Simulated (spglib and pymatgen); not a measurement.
**Li$_{5}$VP$_{2}$O$_{9}$: a form to analyse**

```cif
data_Li20O36P8V4
_chemical_formula_sum 'Li20 V4 P8 O36'
_space_group_name_H-M_alt 'I4/mcm'
_space_group_IT_number 140
_space_group_name_Hall '-I 4 2c'
_cell_length_a 9.35358
_cell_length_b 9.35358
_cell_length_c 7.94995
_cell_angle_alpha 90.000
_cell_angle_beta 90.000
_cell_angle_gamma 90.000
loop_
_atom_site_label
_atom_site_type_symbol
_atom_site_symmetry_multiplicity
_atom_site_Wyckoff_symbol
_atom_site_fract_x
_atom_site_fract_y
_atom_site_fract_z
_atom_site_occupancy
Li1 Li 4 b 0.00000 0.50000 0.25000 1
Li2 Li 16 j 0.00000 0.22467 0.25000 1
V1 V 4 c 0.00000 0.00000 0.00000 1
P1 P 8 h 0.20700 0.29300 0.00000 1
O1 O 16 k 0.18135 0.12753 0.00000 1
O2 O 16 l 0.14022 0.35978 0.15972 1
O3 O 4 a 0.00000 0.00000 0.25000 1
```

Task: List the strongest reflections for Cu Kα radiation (λ = 1.54184 Å).

Result: Simulated powder pattern, Cu Kα, λ = 1.54184 Å (kinematic, ideal powder, no thermal factors, no anomalous dispersion; the 30 strongest lines at most, above 1 %, up to 2θ = 90°):

| 2θ (°) | d (Å) | I/Imax (%) | hkl |
|---|---|---|---|
| 13.39 | 6.614 | 100 | (110) |
| 22.37 | 3.975 | 63 | (002) |
| 24.04 | 3.702 | 76 | (211) |
| 26.16 | 3.407 | 53 | (112) |
| 26.96 | 3.307 | 67 | (220) |
| 29.49 | 3.029 | 19 | (202) |
| 30.22 | 2.958 | 54 | (310) |
| 35.31 | 2.542 | 52 | (222) |
| 40.29 | 2.239 | 7.3 | (213) |
| 41.39 | 2.181 | 51 | (411) |
| 43.26 | 2.092 | 19 | (420) |
| 45.65 | 1.987 | 21 | (004) |
| 47.14 | 1.928 | 17 | (332) |
| 47.78 | 1.903 | 21 | (114) |
| 49.70 | 1.834 | 12 | (510) |
| 53.15 | 1.723 | 9.9 | (413) |
| 53.81 | 1.704 | 14 | (224) |
| 55.58 | 1.653 | 19 | (440) |
| 57.45 | 1.604 | 11 | (530) |
| 59.28 | 1.559 | 11 | (600) |
| 61.20 | 1.514 | 15 | (404) |
| 61.41 | 1.510 | 12 | (611) |
| 62.43 | 1.488 | 16 | (532) |
| 62.96 | 1.476 | 6.5 | (334) |
| 64.10 | 1.453 | 5.9 | (523) |
| 70.85 | 1.330 | 22 | (613) |
| 72.61 | 1.302 | 7.0 | (415) |
| 75.79 | 1.255 | 9.9 | (712)+(552) |
| 76.28 | 1.248 | 14 | (534) |
| 88.87 | 1.101 | 5.9 | (714)+(554) |

Coordinates from mp-559308 of the Materials Project (computed, not measured). (spglib and pymatgen; tolerance 0.01 Å.)
